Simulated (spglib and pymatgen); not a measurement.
## LaPt in Cmcm

Space group Cmcm (No. 63); a = 3.985 Å, b = 11.166 Å, c = 4.546 Å, α = β = γ = 90.00°

```json
[
 {"atom": "La", "site": "4c", "symmetry": "m2m", "x": "0.0000", "y": "0.1356", "z": "0.7500"},
 {"atom": "Pt", "site": "4c", "symmetry": "m2m", "x": "0.0000", "y": "0.5912", "z": "0.2500"}
]
```

All Pt atoms are moved by 0.15 Å along [001], the rest is kept.

Give the symmetry of the changed crystal and its independent sites.

Orthorhombic, point group mm2 (order 4, from 8), Pearson symbol oS8. (No energy is implied.) Sites in one of the equivalent settings:

Space group Cmc2₁ (No. 36); a = 3.985 Å, b = 11.166 Å, c = 4.546 Å, α = 90.00°, β = 90.00°, γ = 90.00°

| atom | site | symmetry | x | y | z |
|---|---|---|---|---|---|
| La | 4a | m.. | 0.0000 | 0.1356 | 0.7500 |
| Pt | 4a | m.. | 0.0000 | 0.5912 | 0.2830 |

Structure: Materials Project mp-1002104, relaxed with DFT. By spglib and pymatgen, symprec 0.01 Å.
